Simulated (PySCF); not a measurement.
CCl$_{2}$F$_{2}$, triplet, at the geometry of the source list (a higher spin typed on purpose: for a closed-shell molecule this is an excited state). Base run: HF/STO-3G (PySCF).

The PySCF input:
```python
from pyscf import gto, scf

mol = gto.Mole()
mol.atom = '''
    F    -0.06370000   -0.92590000   -1.02210000
    C    -0.00730000   -0.08000000    0.00410000
    F    -0.09460000   -0.81350000    1.11140000
    Cl   -1.37300000    1.04080000   -0.07470000
    Cl    1.53870000    0.77860000   -0.01870000
'''
mol.basis = 'sto-3g'
mol.spin = 2
mol.verbose = 4
mol.build()

mf = scf.UHF(mol)
mf.kernel()
mo_i, mo_e, stable_i, stable_e = mf.stability(internal=True, external=True, return_status=True, nroots=6, tol=1e-6)
print('internally stable:', stable_i, ' externally stable:', stable_e)
if not stable_i:
    umf = mf.copy()
    umf.scf_summary = {}
    umf.kernel(umf.make_rdm1(mo_i, mf.mo_occ))
mf.analyze()
```

The bond that is stretched is that between atoms 1 and 2. A test that says stable can miss a lower solution.

Each row names what was changed in the base input (with any setting that the change needs).

```csv
change,ΔE vs base (eV),<S^2>,E after following the instability (Eh),<S^2> there,stability test says
base,0.00,2.005,-1142.33596,2.00,internal instability
bond × 1.25,-3.44,2.005,-1142.44751,2.00,internal instability
bond × 1.5,-5.15,2.006,-1142.50975,2.01,internal instability
bond × 1.8,-5.58,2.006,-1142.52519,2.01,internal instability
bond × 2.2,-5.60,2.006,-1142.52740,2.01,internal instability
bond × 3.0,-5.63,2.006,-1142.52730,2.01,internal instability
```

On stretching, the SCF can end on different states; <S^2> shows the spin contamination of each.
